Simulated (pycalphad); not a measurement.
# Effect of Ni content in Cu-Ni

CALPHAD calculation (pycalphad, COST 507 light-alloy database (1999)), 1 atm. The database dates from 1999; later assessments differ in places, in temperatures and in the compounds included. Phase fractions are per mole of atoms. Kinetics are ignored, which matters at the lower temperatures.

Question: One of these alloys has its liquidus at 1575 K, its solidus at 1524 K, and holds fcc 1.00 at 750 K. Which?
A. Cu-46.85Ni (at.%)
B. Cu-70.27Ni (at.%)
C. Cu-93.7Ni (at.%)

Answer: A, Cu-46.85Ni (at.%). The others: Cu-70.27Ni (at.%), liquidus 1644, solidus 1612; Cu-93.7Ni (at.%), liquidus 1710, solidus 1704
